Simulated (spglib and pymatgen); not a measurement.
YGaIr in Pnma

Space group Pnma (No. 62); a = 6.832 Å, b = 4.311 Å, c = 7.725 Å, α = β = γ = 90.00°

```json
[
 {"atom": "Y", "site": "4c", "symmetry": ".m.", "x": "0.0215", "y": "0.7500", "z": "0.3111"},
 {"atom": "Ga", "site": "4c", "symmetry": ".m.", "x": "0.3431", "y": "0.2500", "z": "0.4308"},
 {"atom": "Ir", "site": "4c", "symmetry": ".m.", "x": "0.2280", "y": "0.2500", "z": "0.1096"}
]
```

The cell is strained by +2 % along [100]; perpendicular directions and fractional coordinates are kept.

Question: What space group results, and how do the sites split?

Answer: Orthorhombic, point group mmm (order 8, from 8), Pearson symbol oP12. Sites in one of the equivalent settings:

Space group Pnma (No. 62); a = 6.9690 Å, b = 4.3112 Å, c = 7.7252 Å, α = 90.00°, β = 90.00°, γ = 90.00°

```csv
atom,site,symmetry,x,y,z
Y,4c,.m.,0.0215,0.7500,0.3111
Ga,4c,.m.,0.3431,0.2500,0.4308
Ir,4c,.m.,0.2280,0.2500,0.1096
```

Structure: Materials Project mp-1103280, relaxed with DFT. Worked out with spglib and pymatgen to 0.01 Å.
